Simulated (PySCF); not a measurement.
Gas-phase reaction: 2 Ga(CH3)2NH2 + C4H10 (isobutane) + 2 CH3 ⇌ 2 Ga(CH3)3 + 2 (CH3)2NH

Energies from PySCF, thermal terms from the rigid-rotor harmonic-oscillator model, ideal gas at 1 bar. † marks an energy on the PBE0/def2-TZVP geometry and frequencies. MP2 freezes the core. Open shells (unrestricted): CH3 (multiplicity 2); the rest are closed-shell singlets. Ga: all electrons, no relativistic terms. Ga(CH3)2NH2: computed as isolated molecules; such fragments, hydroxides, amides, oligomers or adducts are transient or little studied in the gas. MP2 isn't extrapolated to the basis-set limit.

ωB97M-V/def2-TZVP† gives ΔH°(298 K) = -131 kJ.

Question: What do MP2/def2-TZVPP†, M06-2X/def2-TZVP†, PBE/def2-TZVP† give?

Answer: MP2/def2-TZVPP†: -114 kJ; M06-2X/def2-TZVP†: -125 kJ; PBE/def2-TZVP†: -140 kJ. For scale, ΔH°(298 K) is -131 kJ at this level, -136 kJ at ωB97X-V/def2-TZVP†, and runs from -208 to 5 kJ over the 17 levels computed.
